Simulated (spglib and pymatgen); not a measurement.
```cif
data_B24Co84Sn8
_chemical_formula_sum 'Co84 Sn8 B24'
_space_group_name_H-M_alt 'Fm-3m'
_space_group_IT_number 225
_space_group_name_Hall '-F 4 2 3'
_cell_length_a 10.57385
_cell_length_b 10.57385
_cell_length_c 10.57385
_cell_angle_alpha 90.000
_cell_angle_beta 90.000
_cell_angle_gamma 90.000
loop_
_atom_site_label
_atom_site_type_symbol
_atom_site_symmetry_multiplicity
_atom_site_Wyckoff_symbol
_atom_site_fract_x
_atom_site_fract_y
_atom_site_fract_z
_atom_site_occupancy
Co1 Co 4 a 0.00000 0.00000 0.00000 1
Co2 Co 32 f 0.38535 0.38535 0.38535 1
Co3 Co 48 h 0.00000 0.16742 0.16742 1
Sn1 Sn 8 c 0.25000 0.25000 0.25000 1
B1 B 24 e 0.00000 0.00000 0.27596 1
```

**Question.** Compute the powder pattern for Mo Kα radiation (λ = 0.71073 Å).

**Answer.** Simulated powder pattern, Mo Kα, λ = 0.71073 Å (kinematic, ideal powder, no thermal factors, no anomalous dispersion; the 30 strongest lines at most, above 1 %, up to 2θ = 45°):

| 2θ (°) | d (Å) | I/Imax (%) | hkl |
|---|---|---|---|
| 7.71 | 5.287 | 4.3 | (200) |
| 10.91 | 3.738 | 4.9 | (220) |
| 15.45 | 2.643 | 1.6 | (400) |
| 17.29 | 2.364 | 50 | (420) |
| 18.95 | 2.158 | 49 | (422) |
| 20.11 | 2.035 | 100 | (333)+(511) |
| 21.92 | 1.869 | 29 | (440) |
| 22.94 | 1.787 | 27 | (531) |
| 23.27 | 1.762 | 5.5 | (600)+(442) |
| 24.54 | 1.672 | 7.7 | (620) |
| 25.46 | 1.612 | 3.5 | (533) |
| 25.76 | 1.594 | 15 | (622) |
| 27.77 | 1.481 | 2.0 | (711)+(551) |
| 29.13 | 1.413 | 2.3 | (642) |
| 31.19 | 1.322 | 6.8 | (800) |
| 32.18 | 1.282 | 16 | (644)+(820) |
| 33.14 | 1.246 | 34 | (660)+(822) |
| 33.84 | 1.221 | 13 | (751)+(555) |
| 34.07 | 1.213 | 1.6 | (662) |
| 34.99 | 1.182 | 2.1 | (840) |
| 35.66 | 1.161 | 7.2 | (911)+(753) |
| 36.75 | 1.127 | 1.7 | (664) |
| 37.40 | 1.108 | 3.2 | (931) |
| 38.45 | 1.079 | 19 | (844) |
| 39.07 | 1.063 | 10 | (933)+(771) |
| 39.28 | 1.057 | 2.9 | (860)+(10 0 0) |
| 42.44 | 0.982 | 7.7 | (10 4 0)+(864) |
| 43.20 | 0.965 | 6.0 | (10 4 2) |
| 43.77 | 0.953 | 2.3 | (775)+(11 1 1) |
| 44.70 | 0.935 | 1.7 | (880) |

Coordinates from mp-542739 of the Materials Project (computed, not measured). By spglib and pymatgen, symprec 0.01 Å.
